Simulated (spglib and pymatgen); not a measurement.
## MgCoNi structure problem

The cell below is in an arbitrary setting: basis, origin, orientation and order of atoms are not standard.

```xyz
12
Lattice="6.1560 -9.4489 2.2459 -6.2651 1.2336 -4.3959 7.6219 -4.8684 1.4422" Properties=species:S:1:pos:R:3 pbc="T T T"
Co     3.5267    -4.2776     0.5749
Co     8.8889    -8.4640     2.0784
Co     0.4559    -3.6729    -1.5798
Co     8.8881   -12.5536     0.9319
Mg     7.0079   -10.4965     1.6246
Mg     6.2470    -7.6015     1.7817
Mg     3.0932    -9.7256    -1.1223
Mg     3.9268    -7.1446     0.1537
Ni     1.9719    -5.4394    -0.8856
Ni    -1.1234    -2.0139    -2.3486
Ni     5.8315    -5.0927     0.5464
Ni     5.7533    -9.2083    -0.4971
```

Task: Determine the space group and list the independent atoms.

Result: Orthorhombic, point group mm2, Pearson symbol oS24; the primitive cell holds 12 atoms. Sites, in one of the equivalent choices of origin:

Space group Amm2 (No. 38); a = 7.7522 Å, b = 4.7939 Å, c = 8.4927 Å, α = β = γ = 90.00°

| atom | site | symmetry | x | y | z |
|---|---|---|---|---|---|
| Mg | 4c | .m. | 0.1876 | 0.0000 | 0.6666 |
| Mg | 4c | .m. | 0.3148 | 0.0000 | 0.3333 |
| Co | 4c | .m. | 0.2451 | 0.0000 | 0.9948 |
| Co | 4d | m.. | 0.0000 | 0.2405 | 0.4187 |
| Ni | 2a | mm2 | 0.0000 | 0.0000 | 0.1730 |
| Ni | 4e | m.. | 0.5000 | 0.2542 | 0.0850 |
| Ni | 2b | mm2 | 0.5000 | 0.5000 | 0.3311 |

Coordinates from mp-1222071 of the Materials Project (computed, not measured). (spglib and pymatgen; tolerance 0.01 Å.)
